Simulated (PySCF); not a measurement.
Gas-phase reaction: SiHCl + SiH3 → 2 SiH2 + Cl

Computed with PySCF and rigid-rotor harmonic-oscillator thermochemistry at 1 bar. † marks an energy on the PBE0/def2-TZVP geometry and frequencies; other levels use their own. CCSD(T) freezes the core. 6-31G* has spherical d functions here. Open shells (unrestricted): SiH3 (multiplicity 2), Cl (multiplicity 2, electronic degeneracy 6); the rest are closed-shell singlets. Spin-orbit splitting is ignored; it lowers the true energy and changes the entropy of Cl. SiHCl: computed as isolated molecules; such fragments, hydroxides, amides, oligomers or adducts are transient or little studied in the gas. CCSD(T) isn't extrapolated to the basis-set limit; its ΔH°(298 K) is 364.6 kJ in def2-SVP and 389.4 kJ in def2-TZVPP. The harmonic model lacks anharmonicity and excited electronic states, which grow with temperature; levels with a mode under 35 cm⁻¹ are left out.

ΔH° and ΔS° at 298 K: BLYP/def2-TZVP† 390 kJ, 115 J/K; CCSD(T)/def2-SVP† 365 kJ, 115 J/K; HF/6-31G* 328 kJ, 115 J/K.

Question: With the heat capacities included, give log10 K (1 bar) at 500, 600, 1600, 1800, 2500 K from BLYP/def2-TZVP†, CCSD(T)/def2-SVP†, HF/6-31G*.

Answer: 
```
T (K)  BLYP/def2-TZVP†  CCSD(T)/def2-SVP†  HF/6-31G*
-----  ---------------  -----------------  ---------
500              -34.7              -32.1      -28.3
600              -27.9              -25.7      -22.5
1600              -6.6               -5.8       -4.6
1800              -5.2               -4.5       -3.4
2500              -2.0               -1.5       -0.7
```
